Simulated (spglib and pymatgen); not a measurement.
ErBi2ClO4 in P4/mmm

Space group P4/mmm (No. 123); a = b = 3.8419 Å, c = 8.9398 Å, α = β = γ = 90.00°

```json
[
 {"atom": "Er", "site": "1a", "symmetry": "4/mmm", "x": "0.0000", "y": "0.0000", "z": "0.0000"},
 {"atom": "Bi", "site": "2h", "symmetry": "4mm", "x": "0.5000", "y": "0.5000", "z": "0.2772"},
 {"atom": "Cl", "site": "1b", "symmetry": "4/mmm", "x": "0.0000", "y": "0.0000", "z": "0.5000"},
 {"atom": "O", "site": "4i", "symmetry": "2mm.", "x": "0.0000", "y": "0.5000", "z": "0.1515"}
]
```

**Question.** What layers does a cut along (100) meet, and what is the surface unit cell?

**Answer.** Surface mesh 3.842 Å × 8.940 Å, angle 90.0°, area 34.35 Å². The stacking repeats (up to a lateral shift) every 3.842 Å. Layers (atoms within 0.1 Å grouped), per mesh:

```json
[
 {"layer": "1", "height (Å)": "0.00", "atoms": "Cl Er O2", "gap to next (Å)": "1.92"},
 {"layer": "2", "height (Å)": "1.92", "atoms": "Bi2 O2", "gap to next (Å)": "1.92"}
]
```

Structure: Materials Project mp-549709, relaxed with DFT. By spglib and pymatgen, symprec 0.01 Å.
